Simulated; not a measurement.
Starting geometry of a relaxation: [SiH(Me)3]+, multiplicity 4.

```xyz
14

Si     0.0836     0.2130     0.4618
C     -0.9356     1.3747    -0.6646
C      1.7582    -0.1589    -0.3011
C     -0.8662    -1.4320     0.6637
H      0.2535     0.8727     1.7702
H     -1.1004     0.9557    -1.6733
H     -1.8998     1.5957    -0.2322
H     -0.4126     2.3359    -0.8181
H      2.3568    -0.7299     0.3254
H      1.6769    -0.5548    -1.2648
H      2.3247     0.8166    -0.4253
H     -1.0297    -1.9309    -0.2640
H     -1.8668    -1.2565     1.1073
H     -0.3427    -2.1011     1.3151
```
Charge +1, spin multiplicity 4.

**Question.** Where does a relaxation with PBE0/def2-TZVP, unrestricted take it?

**Answer.** After 48 energy evaluations the energy has fallen by 119.2 kcal/mol and it ends as a complex of C2H7Si + CH3 (closest contact C4···H6 2.4 Å, total charge +1). Against the intended bonding: No longer counted as bonds: Si1–C4 (1.91 → 3.63 Å). The end point (C1): minimum of the loosely bound pieces.

Final geometry:
```xyz
14

Si     0.6828     0.8112     0.9772
C     -0.9880     1.4301    -0.2342
C      1.9228     0.0086    -0.1228
C     -1.3737    -2.0285     0.0378
H      0.7872     2.3039     1.2004
H     -1.1977     0.3472    -0.3108
H     -1.6332     2.0203     0.4085
H     -0.5573     1.9288    -1.0979
H      2.8804     0.0363     0.4137
H      1.6810    -1.0347    -0.3303
H      2.0319     0.5628    -1.0594
H     -1.0340    -2.2672    -0.9620
H     -2.4116    -1.7608     0.1912
H     -0.7906    -2.3580     0.8887
```

At this level the state lies 94.9 kcal/mol above the end found at multiplicity 2. At the end point <S²> = 3.76. Which piece holds the charge and spin is not read from the run. Distances between the pieces and their soft modes are only loosely converged. Bonds are judged by distance (1.2 times the sum of covalent radii, 1.32 for bridging hydrogen, 1.5 where pieces are held stiffly; atoms across a flat four-ring of two O, N, S or halogen bridges, and doubly bridged s-block atoms, are not joined).
